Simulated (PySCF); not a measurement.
Gas-phase reaction: 2 AlH(CH3)2 + 4 OH ⇌ 2 AlO + 3 H2 + 2 CH3OCH3

Computed with PySCF and rigid-rotor harmonic-oscillator thermochemistry at 1 bar. † marks an energy on the PBE0/def2-TZVP geometry and frequencies; other levels use their own. 6-31G* has spherical d functions here. Open shells (unrestricted): OH (multiplicity 2), AlO (multiplicity 2); the rest are closed-shell singlets. Spin-orbit splitting is ignored; it lowers the true energy and changes the entropy of OH. B3LYP is the form with VWN-RPA correlation. AlH(CH3)2: computed as isolated molecules; such fragments, hydroxides, amides, oligomers or adducts are transient or little studied in the gas.

```json
[
 {"level": "B3LYP/6-31G*", "ΔH°(298 K), kJ": "-462"},
 {"level": "B3LYP/def2-TZVP†", "ΔH°(298 K), kJ": "-387"},
 {"level": "PBE/def2-TZVP†", "ΔH°(298 K), kJ": "-470"},
 {"level": "PBE0/def2-QZVP†", "ΔH°(298 K), kJ": "(withheld)"},
 {"level": "PBE0/def2-SVP†", "ΔH°(298 K), kJ": "(withheld)"},
 {"level": "LDA/def2-TZVP†", "ΔH°(298 K), kJ": "(withheld)"},
 {"level": "ωB97M-V/def2-TZVP†", "ΔH°(298 K), kJ": "-350"}
]
```

Task: What belongs in the gaps?

Result: 
- PBE0/def2-QZVP†, ΔH°(298 K), kJ: -320
- PBE0/def2-SVP†, ΔH°(298 K), kJ: -330
- LDA/def2-TZVP†, ΔH°(298 K), kJ: -613
